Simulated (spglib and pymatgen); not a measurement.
Space group P6₃/mmc (No. 194); a = b = 4.887 Å, c = 7.817 Å, α = β = 90.00°, γ = 120.00°

| atom | site | symmetry | x | y | z |
|---|---|---|---|---|---|
| Mn | 4f | 3m. | 0.3333 | 0.6667 | 0.0618 |
| Ga | 2a | -3m. | 0.0000 | 0.0000 | 0.0000 |
| Cu | 6h | mm2 | 0.3426 | 0.1713 | 0.2500 |

All Mn atoms are moved by 0.15 Å along [111], the rest is kept.

### Question
Give the symmetry of the changed crystal and its independent sites.

### Answer
Monoclinic, point group m (order 2, from 24), Pearson symbol mS24. Geometry alone; nothing is said of energy. Sites in one of the equivalent settings:

Space group Cc (No. 9); a = 4.887 Å, b = 8.464 Å, c = 7.817 Å, α = β = γ = 90.00°

| atom | site | symmetry | x | y | z |
|---|---|---|---|---|---|
| Mn | 4a | 1 | 0.0163 | 0.6667 | 0.4545 |
| Mn | 4a | 1 | 0.0163 | 0.6667 | 0.0780 |
| Ga | 4a | 1 | 0.0000 | 0.0000 | 0.0000 |
| Cu | 4a | 1 | 0.2569 | 0.0856 | 0.7500 |
| Cu | 4a | 1 | 0.2431 | 0.4144 | 0.2500 |
| Cu | 4a | 1 | 0.0000 | 0.1713 | 0.2500 |

Structure: Materials Project mp-1222029, relaxed with DFT. By spglib and pymatgen, symprec 0.01 Å.
